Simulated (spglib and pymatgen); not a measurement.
Space group I4/mmm (No. 139); a = 3.9615 Å, b = 3.9615 Å, c = 7.5770 Å, α = 90.00°, β = 90.00°, γ = 90.00°

```csv
atom,site,symmetry,x,y,z
Li,4d,-4m2,0.0000,0.5000,0.2500
Li,2b,4/mmm,0.0000,0.0000,0.5000
Pd,2a,4/mmm,0.0000,0.0000,0.0000
```

Task: Describe the stacking of atomic layers parallel to (001) and the surface mesh of an ideal cut.

Result: Surface mesh 3.961 Å × 3.961 Å, angle 90.0°, area 15.69 Å². The stacking repeats (up to a lateral shift) every 3.789 Å. Layers (atoms within 0.1 Å grouped), per mesh:

```json
[
 {"layer": "1", "height (Å)": "0.00", "atoms": "Li2", "gap to next (Å)": "1.89"},
 {"layer": "2", "height (Å)": "1.89", "atoms": "Li Pd", "gap to next (Å)": "1.89"}
]
```

Coordinates from mp-976281 of the Materials Project (computed, not measured). Analysis: spglib and pymatgen, 0.01 Å.
